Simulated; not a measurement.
Breaking a bond: GeH, doublet.

- CASSCF(5,5)/aug-cc-pVTZ

The active space was taken from AVAS on the full valence shells. The lowest solution found at each distance is kept, so the active orbitals can change their character along the curve. Natural occupation numbers of the active orbitals:

| R / Å | occupations |
|---|---|
| 1.19 | 1.99 1.93 1.00 0.06 0.01 |
| 1.30 | 1.99 1.94 1.00 0.06 0.02 |
| 1.38 | 1.98 1.94 1.00 0.06 0.02 |
| 1.43 | 1.98 1.94 1.00 0.06 0.02 |
| 1.52 | 1.98 1.94 1.00 0.06 0.03 |
| 1.58 | 1.98 1.94 1.00 0.05 0.03 |
| 1.60 | 1.98 1.94 1.00 0.05 0.03 |
| 1.65 | 1.98 1.94 1.00 0.05 0.03 |
| 1.68 | 1.97 1.94 1.00 0.05 0.04 |
| 1.77 | 1.97 1.94 1.00 0.05 0.04 |
| 1.85 | 1.97 1.93 1.00 0.05 0.05 |
| 1.96 | 1.96 1.92 1.00 0.07 0.05 |
| 2.14 | 1.96 1.90 1.00 0.10 0.04 |
| 2.42 | 1.96 1.83 1.00 0.16 0.04 |
| 2.64 | 1.96 1.76 1.00 0.24 0.04 |
| 2.87 | 1.96 1.65 1.00 0.35 0.04 |
| 3.24 | 1.96 1.45 1.00 0.55 0.04 |
| 3.56 | 1.97 1.30 1.00 0.70 0.04 |
| 3.91 | 1.97 1.19 1.00 0.81 0.04 |
| 4.35 | 1.97 1.11 1.00 0.89 0.04 |
| 4.86 | 1.97 1.06 1.00 0.94 0.04 |
| 5.69 | 1.97 1.02 1.00 0.98 0.04 |
| 6.49 | 1.97 1.00 1.00 1.00 0.03 |
